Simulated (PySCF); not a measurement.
Be(H)(NMe2) (C2H7BeN), SMILES [BeH][N](C)C. Geometry: B3LYP-D3(BJ)/def2-SVP.

Computed equilibrium geometry at B3LYP-D3(BJ)/def2-SVP (PySCF confirms it by a frequency run) as bond lengths and angles, and its point group:
point group C2v.
Atoms: Be1 H2 N3 C4 C5 H6 H7 H8 H9 H10 H11. Bonds (Å): Be1–H2 1.328, Be1–N3 1.509, N3–C4 1.451, N3–C5 1.451, C4–H6 1.109, C4–H7 1.109, C4–H8 1.102, C5–H9 1.109, C5–H10 1.109, C5–H11 1.102. Angles (°): H2–Be1–N3 180.0, Be1–N3–C4 123.6, Be1–N3–C5 123.6, C4–N3–C5 112.9, N3–C4–H6 111.8, N3–C4–H7 111.8, N3–C4–H8 111.1, H6–C4–H7 107.0, H6–C4–H8 107.4, H7–C4–H8 107.4, N3–C5–H9 111.8, N3–C5–H10 111.8, N3–C5–H11 111.1, H9–C5–H10 107.0, H9–C5–H11 107.4, H10–C5–H11 107.4.
